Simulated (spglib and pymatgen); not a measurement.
Ho₆MnBi₂ in P-62m

Space group P-62m (No. 189); a = b = 8.1928 Å, c = 4.3834 Å, α = β = 90.00°, γ = 120.00°

```
atom  site  symmetry       x       y       z
----  ----  --------  ------  ------  ------
Ho      3f       m2m  0.0000  0.2359  0.0000
Ho      3g       m2m  0.3977  0.3977  0.5000
Mn      1b      -62m  0.0000  0.0000  0.5000
Bi      2c      -6..  0.3333  0.6667  0.0000
```

**Question.** Describe the stacking of atomic layers parallel to (100) and the surface mesh of an ideal cut.

**Answer.** Surface mesh 4.383 Å × 8.193 Å, angle 90.0°, area 35.91 Å². The stacking repeats (up to a lateral shift) every 7.095 Å. Layers (atoms within 0.1 Å grouped), per mesh:

```tsv
layer	height (Å)	atoms	gap to next (Å)
1	0.00	Ho	0.69
2	0.69	Bi	0.46
3	1.15	Ho	1.45
4	2.60	Ho	0.46
5	3.06	Bi	0.69
6	3.75	Ho	1.67
7	5.42	Ho2 Mn	1.67
```

Structure: Materials Project mp-23047, relaxed with DFT. Analysis: spglib and pymatgen, 0.01 Å.
